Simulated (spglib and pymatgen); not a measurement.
# Ti3Zn: one structure

Space group Pm-3m (No. 221); a = 4.004 Å, b = 4.004 Å, c = 4.004 Å, α = 90.00°, β = 90.00°, γ = 90.00°

| atom | site | symmetry | x | y | z |
|---|---|---|---|---|---|
| Ti | 3c | 4/mm.m | 0.0000 | 0.5000 | 0.5000 |
| Zn | 1a | m-3m | 0.0000 | 0.0000 | 0.0000 |

Problem. Which lines does a powder of this crystal give with Fe Kα radiation (λ = 1.93735 Å)?

Solution. Simulated powder pattern, Fe Kα, λ = 1.93735 Å (kinematic, ideal powder, no thermal factors, no anomalous dispersion; the 30 strongest lines at most, above 1 %, up to 2θ = 90°):

| 2θ (°) | d (Å) | I/Imax (%) | hkl |
|---|---|---|---|
| 28.00 | 4.004 | 3.9 | (100) |
| 40.02 | 2.831 | 3.4 | (110) |
| 49.55 | 2.312 | 100 | (111) |
| 57.88 | 2.002 | 47 | (200) |
| 65.50 | 1.791 | 1.9 | (210) |
| 72.69 | 1.635 | 1.5 | (211) |
| 86.36 | 1.416 | 30 | (220) |

The structure is the DFT-relaxed one (GGA, GGA+U or r2SCAN) of Materials Project entry mp-866186. Analysis: spglib and pymatgen, 0.01 Å.
